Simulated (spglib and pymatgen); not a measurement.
## Cs2KScCl6: one structure

```cif
data_Cl24Cs8K4Sc4
_chemical_formula_sum 'K4 Cs8 Sc4 Cl24'
_space_group_name_H-M_alt 'Fm-3m'
_space_group_IT_number 225
_space_group_name_Hall '-F 4 2 3'
_cell_length_a 11.08449
_cell_length_b 11.08449
_cell_length_c 11.08449
_cell_angle_alpha 90.000
_cell_angle_beta 90.000
_cell_angle_gamma 90.000
loop_
_atom_site_label
_atom_site_type_symbol
_atom_site_symmetry_multiplicity
_atom_site_Wyckoff_symbol
_atom_site_fract_x
_atom_site_fract_y
_atom_site_fract_z
_atom_site_occupancy
K1 K 4 b 0.50000 0.50000 0.50000 1
Cs1 Cs 8 c 0.25000 0.25000 0.25000 1
Sc1 Sc 4 a 0.00000 0.00000 0.00000 1
Cl1 Cl 24 e 0.00000 0.00000 0.22591 1
```

Q: With the formal charges Cs +1, K +1, Sc +3, Cl -1, give the electrostatic site potentials and the Ewald energy per formula unit.

A: Ewald energy -73.83 eV per Cs2KScCl6 (-7123 kJ/mol). Potentials: K (4b) -9.49 V, Cs (8c) -6.96 V, Sc (4a) -23.29 V, Cl (24e) 9.06 V (zero of potential: the cell average). This is the point-charge term alone, without repulsion, polarisation or covalency.

Structure: Materials Project mp-571124, relaxed with DFT. Worked out with spglib and pymatgen to 0.01 Å.
